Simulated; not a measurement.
# Unnamed-code run on SrF2 (Fm-3m, 3 atoms in the cell): self-consistent single point

Method: HSE06, PAW files made with PBE (plane waves; the unnamed code).

Input:

Input for the unnamed code:
```yaml
crystal:
  lattice:
    - [0.000000, 2.880730, 2.880730]
    - [2.880730, 0.000000, 2.880730]
    - [2.880730, 2.880730, 0.000000]
  atoms:
    - { symbol: Sr, position: [0.000000, 0.000000, 0.000000] }
    - { symbol: F, position: [0.750000, 0.750000, 0.750000] }
    - { symbol: F, position: [0.250000, 0.250000, 0.250000] }
basis:
  ecutwfc: 30.9 Ry
kpoints:
  mp_grid: { grid: [5, 5, 5] }
hamiltonian:
  xc: hse06
  pseudopotentials: { paw: { folder: ./paw }, kind: paw }
scf:
  occupations: { method: gaussian, width: 0.0015 Ry }
output:
  forces: true
  eigenvalues: true
  stress: true
```

Output (repeated stretches shortened):

```
WARN output.stress: scf.convergence.dr2_threshold = 1e-7 eV (the SCF's general default) is looser than the 3e-10 eV advised for a printed stress (1e-10 eV for …
WARN output.stress: scf.exx.energy_threshold = 1e-6 eV is looser than the 3e-8 eV advised for a stress under a hybrid functional (1e-8 eV for each atom of the …
Pseudopotentials: kind: paw
Pseudopotential: Sr, paw, valence charge 10
Pseudopotential: F, paw, valence charge 7
Crystal: 3 atoms, lattice volume = 47.812 Å³
Basis set: ecut = 420.4159175005146 eV, 941 PW (Γ), exchange–correlation on 60×60×60 points (8 copies of the dense FFT grid, shifted against one another)
Bands: 16, of which v1, the nominal top of the filled ones, is band 12 counted from 1 (11 counted from 0)
Symmetry: 48 space group operations
Space group: Fm-3m (ITA 225), of the structure as read, at distance tolerance 3.6e-5 Å
k-points: 10 of 125
PAW frozen core: Sr, regenerated for the run's functional, and the local potential with it
PAW frozen core: F, regenerated for the run's functional, and the local potential with it
Initial density: superposition of atomic densities (chi_scale 0.1, normalization cell, long waves kept (reshape's long-wave potential 0.00 eV rms))
Initial wavefunctions: pseudopotential atomic-orbital guess
Eigensolver: davidson
Functional: x = pbe(κ = 0.804, μ = 0.2195149727645171), c = pbe(β = 0.06672455060314922), warm-up for x = pbe(κ = 0.804, μ = 0.2195149727645171) + 0.25 (exact − pbe) at short range (hse, ω = 0.20786987370883472 Å⁻¹), c = pbe(β = [...]
   [... inner SCF lines left out ...]
SCF 1 stopped early in 4 iterations: F = -5167.203934 eV  dr2 = 2.48e-3
Functional: x = pbe(κ = 0.804, μ = 0.2195149727645171) + 0.25 (exact − pbe) at short range (hse, ω = 0.20786987370883472 Å⁻¹), c = pbe(β = 0.06672455060314922); HSE06 as pw.x's `hse` composes it (authors' and Libxc's form: `xc: wpbeh`)
Exchange kernel: α = 0.2500, screened, ω = 0.2079 Å⁻¹, Wigner–Seitz truncation, v(0) = 1044.5543 eV·Å³, q-mesh 5×5×5, nearest image of the exchange supercell L = 20.37 Å, pair-density grid 18×18×18, without the augmentation charges, whose exchange [...]
SCF 2 stopped early in 5 iterations: F = -5169.534327 eV  dr2 = 3.64e-6
hybrid outer 1: dexx = +7.542e-3 eV, tail = 1.68e-5 eV
Exchange kernel: α = 0.2500, screened, ω = 0.2079 Å⁻¹, Wigner–Seitz truncation, v(0) = 1044.5543 eV·Å³, q-mesh 5×5×5, nearest image of the exchange supercell L = 20.37 Å, pair-density grid 18×18×18, without the augmentation charges, whose exchange [...]
SCF 3 converged in 6 iterations: F = -5169.534543 eV  dr2 = 1.09e-9
hybrid outer 2: dexx = +6.060e-7 eV, tail = 7.32e-9 eV, Δε = 1.61e-3 eV (about 3.33e-5 eV left of the loop's levels)
hybrid SCF converged: 2 outer / 11 inner (+4 warm-up), last move |dexx| = 6.06e-7 eV, tail = 7.32e-9 eV
Stability not checked (fock_operator)
Free energy (F): -5169.534543 eV
Frozen-core exchange: fock
Harris-Foulkes:  -5169.534543 eV  (|F-HF|=4.71e-10)
Internal energy: -5169.534543 eV  (E = F + TS)
E sigma→0 (E₀):  -5169.534543 eV
Fermi energy:    6.208173 eV
--- Per-component energies (eV) ---
  E_band       = -187.941361
  E_kinetic    = 635.321213
  E_local      = -1820.370835  (includes V_loc(G=0)·N_el)
  E_nonlocal   = 404.373551
  E_hartree    = 595.450901
  E_xc         = -265.163841
  E_vxc        = -283.513272  (∫ρ·V_xc dr)
  E_exx        = -77.209227  (= α·E_x^exact, valence–valence)
  E_paw        = -3093.012695  (= ΣΔE_a)
  E_vpaw       = -160.237355  (= ΣTr[D̂ρ^β])
  E_aug_tail   = 0.001400  (compensation charges beyond the density's cutoff)
  E_ewald      = -1548.492598
  E_core_change = -0.432414  (= ΣΔE_core)
  E_smearing   = -0.000000  (= −TS)
  E_closure    = 0.000002  (closes the sum)
  Σ components = -5169.534543   (vs F -5169.534543, Δ=0.00e0)
--- Forces (eV/Å), atoms counted from 1 ---
  atom   1  Sr    -0.00000000     0.00000000    -0.00000000
   [... zero for the other atoms too ...]
  max |Σ_I F_I| component: 5.78e-18 eV/Å
--- Stress (GPa, compression-positive) ---
        1.912684      -0.000000       0.000000
        0.000000       1.912684      -0.000000
       -0.000000       0.000000       1.912684
  P = ⅓ Tr σ = 1.9127 GPa (19.127 kbar)
  The stress holds the Pulay correction. Without it, at fixed plane waves, as pw.x and ABINIT print it: P = 1.7994 GPa
--- Band table (eV; the first three rows and the last of 10) ---
  k-point 0: bands = ["-29.6520", "-19.2929", "-18.8782", "-10.2896", "-10.2896", "-10.2896", "-0.1304", "-0.1304", "-0.1304", "1.5840", "1.5840", "1.5840", "10.7892", "14.1938", "14.1938", "16.9463"]
  k-point 1: bands = ["-29.6259", "-19.3303", "-18.9454", "-10.3260", "-10.3260", "-10.2638", "0.0447", "0.0447", "0.2405", "1.2489", "1.4714", "1.4714", "11.7013", "14.2119", "14.2119", "16.4849"]
  k-point 2: bands = ["-29.5831", "-19.3434", "-19.1056", "-10.3835", "-10.3835", "-10.2050", "0.3521", "0.3521", "0.7857", "0.8520", "1.2748", "1.2748", "13.3516", "14.2846", "14.2846", "15.1645"]
  k-point 9: bands = ["-29.5567", "-19.3447", "-19.2038", "-10.5201", "-10.3320", "-10.1641", "-0.0030", "0.3688", "0.8242", "1.1474", "1.4645", "1.5165", "12.4336", "14.8857", "14.9645", "15.1114"]
```

The run converged, with 15 iterations in all over 3 SCF loops.

The starting cell comes from a database of computed structures (which also holds hypothetical and non-ambient phases and stackings), without a prior relaxation at this level. Its lattice was rescaled by a random factor within 2.5 % of one. The unnamed code's pressure includes its estimate of the finite-basis (Pulay) stress.

Cost on one core of a shared machine: roughly 30 s.
